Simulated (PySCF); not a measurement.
Gas-phase reaction: C₄H₁₀ (isobutane) + 6 H ⇌ 4 CH₄

Energies from PySCF, thermal terms from the rigid-rotor harmonic-oscillator model, ideal gas at 1 bar. 'Table' is the NASA 1993 thermochemical table (part measured, part estimated). † marks an energy on the PBE0/def2-TZVP geometry and frequencies; other levels use their own. MP2 and CCSD(T) freeze the core. 6-31G* has spherical d functions here. Open shells (unrestricted): H (multiplicity 2); the rest are closed-shell singlets. B3LYP is the form with VWN-RPA correlation. MP2 isn't extrapolated to the basis-set limit; its ΔH°(298 K) is -1324.3 kJ in def2-SVP and -1387.9 kJ in def2-TZVPP. CCSD(T) isn't extrapolated to the basis-set limit. The harmonic model lacks anharmonicity and excited electronic states, which grow with temperature; levels with a mode under 35 cm⁻¹ are left out. Internal rotation in C₄H₁₀ (isobutane) is treated as a harmonic vibration of one conformer, which makes the entropy rough.

```csv
level,"ΔH°(298 K), kJ",minus table,"ΔG°(1600 K), kJ"
table,-1471.4,-,-982.2
B3LYP/6-31G*,-1496.6,-25.2,-1005.7
CCSD(T)/def2-SVP†,-1396.1,75.3,-906.4
HF/6-31G*,-1173.5,297.9,-687.1
HF/def2-TZVP†,-1193.8,277.6,-704.1
MP2/def2-SVP†,-1324.3,147.1,-834.6
MP2/def2-TZVPP†,-1387.9,83.5,-898.2
ωB97M-V/def2-TZVP†,-1456.0,15.4,-966.3
ωB97X-V/def2-TZVP†,-1445.5,25.9,-955.7
```
